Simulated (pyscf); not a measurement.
Optimised with ωB97X-D3(BJ)/def2-SVP in PySCF.

For `[CH3][N][CH3]` [doublet] + `[H][H]` → `[CH3][NH][CH3]` + `[H]` [doublet], a hydrogen abstraction (doublet surface; H–H broken, H–N formed), PBE/def2-TZVP gives ΔE‡ = 0.38 eV and ΔE = +0.36 eV (zero: the separated reactants). In which direction and how far do PBE0-D3(BJ)/def2-TZVP, M06-2X/def2-TZVP, ωB97M-D3(BJ)/def2-TZVP move these?

PBE0-D3(BJ): ΔE‡ = 0.51 eV, ΔE = +0.32 eV; M06-2X: ΔE‡ = 0.69 eV, ΔE = +0.31 eV; ωB97M-D3(BJ): ΔE‡ = 0.66 eV, ΔE = +0.35 eV. PBE's barrier lies under all of them, by 0.12 to 0.31 eV. Its reaction energy lies over all of them, by 0.02 to 0.06 eV. Low barriers are usual for a GGA, whose delocalisation error favours stretched bonds. H₃C–N•–CH₃ lies 0.44 eV over its isomer H₃C–CH•–NH₂ (electronic energy, ωB97M-D3(BJ)/def2-TZVP). H₃C–NH–CH₃ lies 0.34 eV over its isomer H₃C–CH₂–NH₂ (electronic energy, ωB97M-D3(BJ)/def2-TZVP). One saddle was located; it need not be the lowest between these sides. The angle at the transferred H is 158°.
